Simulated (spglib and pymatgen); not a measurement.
Simulated powder pattern, Fe Kα, λ = 1.93735 Å (kinematic, ideal powder, no thermal factors, no anomalous dispersion; the 14 strongest lines at most, above 1 %, up to 2θ = 90°):

```csv
2θ (°),I/Imax (%)
24.63,15
30.50,15
34.60,18
36.93,30
44.48,15
50.14,80
50.50,17
50.75,100
52.25,29
55.86,40
60.46,43
67.40,5.3
78.62,9.2
86.89,32
```

Question: Which structure gives this pattern?
A. MgPd, Pm-3m (No. 221), a = b = c = 3.1554 Å, α = β = γ = 90.00°
B. PdCl2, P2/m (No. 10), a = 4.3703 Å, b = 3.4202 Å, c = 11.8752 Å, α = γ = 90.00°, β = 93.16°
C. GePd, Pnma (No. 62), a = 5.7836 Å, b = 3.5493 Å, c = 6.2961 Å, α = β = γ = 90.00°
D. MgPd2, Pnma (No. 62), a = 5.4863 Å, b = 4.1359 Å, c = 8.0978 Å, α = β = γ = 90.00°

Answer: D, MgPd2, Pnma (No. 62), a = 5.4863 Å, b = 4.1359 Å, c = 8.0978 Å, α = β = γ = 90.00°

Other candidates: MgPd, DFT-relaxed, Materials Project mp-506; PdCl2, DFT-relaxed, Materials Project mp-1018888; GePd, DFT-relaxed, Materials Project mp-1424.

Coordinates from mp-12741 of the Materials Project (computed, not measured). Worked out with spglib and pymatgen to 0.01 Å.
